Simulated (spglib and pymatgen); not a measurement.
An unreduced description of a crystal follows.

```xyz
11
Lattice="-2.7629 4.3466 -6.5176 2.2600 6.5151 -0.1528 7.7345 1.1501 3.0493" Properties=species:S:1:pos:R:3 pbc="T T T"
Cu     5.5442     8.8706    -2.8713
Cu     4.3976     4.7022    -2.5287
Cu     4.6875     5.5270     0.3780
Cu     3.5409     1.3586     0.7206
Er     3.2092     7.4688    -1.4274
Er     0.4014     8.1254    -3.9253
Er     0.6753     4.5395    -2.6000
Sn     3.5119     8.6428    -4.4634
Sn     2.9178     3.7262    -0.5162
Sn     6.1674     6.5030    -1.6345
Sn     2.8103     5.9330    -4.2049
```

Question: What is the symmetry of this crystal? Give space group, standard cell and sites.

Answer: Monoclinic, point group 2/m, Pearson symbol mS22; the primitive cell holds 11 atoms. Sites, in one of the equivalent choices of origin:

Space group C2/m (No. 12); a = 16.020 Å, b = 4.403 Å, c = 6.898 Å, α = 90.00°, β = 114.68°, γ = 90.00°

| atom | site | symmetry | x | y | z |
|---|---|---|---|---|---|
| Er | 2a | 2/m | 0.0000 | 0.0000 | 0.0000 |
| Er | 4i | m | 0.1308 | 0.0000 | 0.6445 |
| Cu | 4i | m | 0.3420 | 0.0000 | 0.0215 |
| Cu | 4i | m | 0.3162 | 0.0000 | 0.6229 |
| Sn | 4i | m | 0.2175 | 0.0000 | 0.1994 |
| Sn | 4i | m | 0.0103 | 0.5000 | 0.3073 |

Structure: Materials Project mp-1103053, relaxed with DFT. (spglib and pymatgen; tolerance 0.01 Å.)
